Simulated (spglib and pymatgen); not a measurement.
A powder of Cs$_{2}$RbGdCl$_{6}$ is cubic.

Simulated powder pattern, Cu Kα, λ = 1.54184 Å (kinematic, ideal powder, no thermal factors, no anomalous dispersion; the 18 strongest lines at most, above 1 %, up to 2θ = 90°):

```tsv
2θ (°)	I/Imax (%)
13.19	10
21.62	100
26.56	12
30.76	57
37.91	47
40.31	3.5
44.06	39
46.20	2.5
49.59	24
52.19	3.7
54.70	13
59.50	27
64.08	5.9
68.48	12
72.76	16
76.93	6.9
81.04	12
85.10	15
```

Problem. What lattice and cell parameters give these lines?

Solution. Centring F, a = 11.6257 Å, b = 11.6257 Å, c = 11.6257 Å, α = 90.00°, β = 90.00°, γ = 90.00°. Lines: 13.19° (111), 21.62° (220), 26.56° (222), 30.76° (400), 37.91° (422), 40.31° (511)+(333), 44.06° (440), 46.20° (531), 49.59° (620), 52.19° (622), 54.70° (444), 59.50° (642), 64.08° (800), 68.48° (822)+(660), 72.76° (840), 76.93° (664), 81.04° (844), 85.10° (862)+(10 2 0). The structure behind the pattern has space group Fm-3m (No. 225); the lines alone need not fix it.

The structure is the DFT-relaxed one (GGA, GGA+U or r2SCAN) of Materials Project entry mp-1112516. (spglib and pymatgen; tolerance 0.01 Å.)
